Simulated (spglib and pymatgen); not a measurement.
Tm$_{5}$(SiSb)$_{2}$: a form to analyse

```
CELL_PARAMETERS angstrom
      7.42878    -3.86318     0.00000
      7.42878     3.86318     0.00000
      0.00000     0.00000     7.74744
ATOMIC_POSITIONS crystal
  Tm 0.46071 0.78839 0.16447
  Tm 0.53929 0.21161 0.83553
  Tm 0.03929 0.71161 0.66447
  Tm 0.96071 0.28839 0.33553
  Tm 0.78839 0.46071 0.83553
  Tm 0.21161 0.53929 0.16447
  Tm 0.71161 0.03929 0.33553
  Tm 0.28839 0.96071 0.66447
  Tm 0.50000 0.50000 0.50000
  Tm 0.00000 0.00000 0.00000
  Si 0.36552 0.63448 0.86694
  Si 0.63448 0.36552 0.13306
  Si 0.13448 0.86552 0.36694
  Si 0.86552 0.13448 0.63306
  Sb 0.70527 0.70527 0.50000
  Sb 0.29473 0.29473 0.50000
  Sb 0.79473 0.79473 0.00000
  Sb 0.20527 0.20527 0.00000
```

### Question
Give the reciprocal lattice vectors (with 2π) and the volume of the Brillouin zone.

### Answer
rows in 1/Å:
```
 0.4229  -0.8132   0.0000
 0.4229   0.8132   0.0000
 0.0000   0.0000   0.8110
```

Zone volume 0.5578 Å⁻³.

### Question
Reduce the Γ-centred 5×5×5 Monkhorst–Pack mesh by symmetry and time reversal: how many points are left?

### Answer
27 of 125.

Structure: Materials Project mp-11749, relaxed with DFT. Worked out with spglib and pymatgen to 0.01 Å.
